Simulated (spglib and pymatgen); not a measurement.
Space group Cmcm (No. 63); a = 11.315 Å, b = 9.267 Å, c = 11.505 Å, α = 90.00°, β = 90.00°, γ = 90.00°

```csv
atom,site,symmetry,x,y,z
Ba,4c,m2m,0.0000,0.1400,0.2500
Ba,8e,2..,0.2934,0.0000,0.0000
Pb,8g,..m,0.3016,0.2867,0.2500
Pb,8f,m..,0.0000,0.1963,0.5557
Pb,4c,m2m,0.0000,0.5445,0.2500
```

Q: Describe the stacking of atomic layers parallel to (001) and the surface mesh of an ideal cut.

A: Surface mesh 7.313 Å × 7.313 Å, angle 101.4°, area 52.43 Å². The stacking repeats (up to a lateral shift) every 11.505 Å. Layers (atoms within 0.1 Å grouped), per mesh:

```
layer  height (Å)   atoms  gap to next (Å)
-----  ----------  ------  ---------------
1            0.00      Pb             0.64
2            0.64     Ba2             0.64
3            1.28      Pb             2.24
4            3.52  Ba Pb3             2.24
5            5.75      Pb             0.64
6            6.39     Ba2             0.64
7            7.04      Pb             2.24
8            9.27  Ba Pb3             2.24
```

Structure: Materials Project mp-630923, relaxed with DFT. (spglib and pymatgen; tolerance 0.01 Å.)
